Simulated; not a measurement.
Series B-XY, Y = H, computed as singlets and as triplets. All species are isolated molecules in the gas phase. One relaxed conformer stands for each flexible species; it need not be the lowest. Strings in code marks are SMILES.

Quantity: adiabatic spin-state energy, in kJ/mol. The DFT solution of `[BH-]Cl`, `[BH2-]`, `[BH-][SiH3]`, `[BH-]F` and `[BH-]C` is unstable or spin-contaminated; the geometry comes from it. HF references are unrestricted for open shells and restricted for singlets. The restricted reference of `[BH2-]`, `[BH-]C`, `[BH-]F`, `[BH-]Cl`, `[BH-]N`, `[BH-][SiH3]` and `[BH-]S` is unstable towards unrestricted orbitals.

Level 1: frozen-core CCSD(T)/aug-cc-pVTZ // PBE0-D3(BJ)/def2-TZVPD
Level 2: frozen-core CCSD(T)/aug-cc-pVDZ // PBE0-D3(BJ)/def2-TZVPD
Level 3: PBE/aug-cc-pVTZ // PBE0-D3(BJ)/def2-TZVPD
Level 4: PBE0/aug-cc-pVTZ // PBE0-D3(BJ)/def2-TZVPD

```
species                                             level 1  level 2  level 3  level 4
--------------------------------------------------  -------  -------  -------  -------
`[BH-]S`: multiplicity 3 minus multiplicity 1          63.7     62.2     54.4     43.6
`[BH-]Cl`: multiplicity 3 minus multiplicity 1         50.0     50.3    23.85    20.48
`[BH2-]`: multiplicity 3 minus multiplicity 1         -2.33    -3.42   -26.21   -28.93
`[BH-][SiH3]`: multiplicity 3 minus multiplicity 1   -25.05   -22.68   -39.88    -48.1
`[BH-]B`: multiplicity 3 minus multiplicity 1          75.2     64.8     69.5     59.8
`[BH-]N`: multiplicity 3 minus multiplicity 1         114.1    111.9     91.0     86.9
`[BH-]F`: multiplicity 3 minus multiplicity 1          64.3     61.6    32.29    32.13
`[BH-]C`: multiplicity 3 minus multiplicity 1         24.31    22.59    -0.31    -4.26
```
